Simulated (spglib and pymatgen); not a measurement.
Space group P-3m1 (No. 164); a = b = 5.9733 Å, c = 7.3681 Å, α = β = 90.00°, γ = 120.00°

| atom | site | symmetry | x | y | z |
|---|---|---|---|---|---|
| Ba | 2d | 3m. | 0.6667 | 0.3333 | 0.3323 |
| Ba | 1a | -3m. | 0.0000 | 0.0000 | 0.0000 |
| Ca | 1b | -3m. | 0.0000 | 0.0000 | 0.5000 |
| Ta | 2d | 3m. | 0.3333 | 0.6667 | 0.1683 |
| O | 6i | .m. | 0.1772 | 0.3545 | 0.3132 |
| O | 3e | .2/m. | 0.0000 | 0.5000 | 0.0000 |

With the formal charges Ba +2, Ca +2, Ta +5, O -2, give the electrostatic site potentials and the Ewald energy per formula unit.

Ewald energy -539.28 eV per Ba3CaTa2O9 (-52033 kJ/mol). Potentials: Ba (2d) -18.44 V, Ba (1a) -17.95 V, Ca (1b) -26.52 V, Ta (2d) -50.50 V, O (6i) 21.66 V, O (3e) 25.16 V (zero of potential: the cell average). This is the point-charge term alone, without repulsion, polarisation or covalency.

Coordinates from mp-1228141 of the Materials Project (computed, not measured). Analysis: spglib and pymatgen, 0.01 Å.
